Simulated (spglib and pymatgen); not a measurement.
## Ba$_{2}$Re$_{6}$S$_{11}$: one structure

The cell below is in an arbitrary setting: basis, origin, orientation and order of atoms are not standard.

```xyz
38
Lattice="4.6376 -8.0325 0.0000 4.6376 2.6775 10.7252 0.0000 -5.3550 10.7252" Properties=species:S:1:pos:R:3 pbc="T T T"
Ba     8.0978    -9.6044    17.0707
Ba     3.4602    -1.5718     4.9463
Ba     3.4602    -6.9269    11.7081
Ba     8.0978    -4.2494    10.3089
Re     4.0559    -5.5412     4.5610
Re     4.9581    -1.7488     9.9236
Re     4.0559    -2.9575    12.0933
Re     6.6000    -4.4263    15.2862
Re     4.3624    -8.1356     4.5610
Re     4.3624    -0.3631    12.0933
Re     6.6000    -9.4274    12.0933
Re     2.5581    -2.7805     9.9236
Re     2.8645    -0.1862     9.9236
Re     2.8645    -8.3125     6.7307
Re     4.9581    -6.7499     6.7307
Re     2.5581    -5.7182     6.7307
S      6.8502    -7.4435    19.0524
S      3.4602    -6.9269     8.5661
S      5.3237    -4.5821    17.3425
S      4.7078    -9.0878    13.6898
S      4.5592    -4.1406    10.0371
S      5.1354    -9.1630     6.6172
S      1.7851    -3.8079    11.9799
S      5.1354     0.6643    10.0371
S      1.3179    -4.2494     8.3272
S      4.5592    -4.3581     6.6172
S      3.4602    -1.5718    13.9287
S      4.7078    -4.7660    13.6898
S      6.2344    -6.5942     4.6745
S      0.9650    -1.5718     2.9646
S      6.9989    -6.8182    15.3997
S      1.7851    -4.6908     4.6745
S      6.8502    -6.4103     8.3272
S      5.3237    -9.2717    10.0371
S      6.2344    -1.9045    11.9799
S      6.9989    -7.0356    11.9799
S      3.4602    -6.9269     2.7256
S      3.4602    -1.5718     8.0882
```

What is the symmetry of this crystal? Give space group, standard cell and sites.

Trigonal, point group -3m, Pearson symbol hR38; the primitive cell holds 38 atoms. Sites, in one of the equivalent choices of origin:

Space group R-3c, hexagonal axes (No. 167); a = b = 9.2752 Å, c = 32.1757 Å, α = β = 90.00°, γ = 120.00°

| atom | site | symmetry | x | y | z |
|---|---|---|---|---|---|
| Ba | 12c | 3. | 0.0000 | 0.0000 | 0.1884 |
| Re | 36f | 1 | 0.1725 | 0.1505 | 0.0337 |
| S | 12c | 3. | 0.0000 | 0.0000 | 0.0908 |
| S | 18e | .2 | 0.2690 | 0.2690 | 0.7500 |
| S | 36f | 1 | 0.0414 | 0.3198 | 0.0302 |

The structure is the DFT-relaxed one (GGA, GGA+U or r2SCAN) of Materials Project entry mp-14406. By spglib and pymatgen, symprec 0.01 Å.
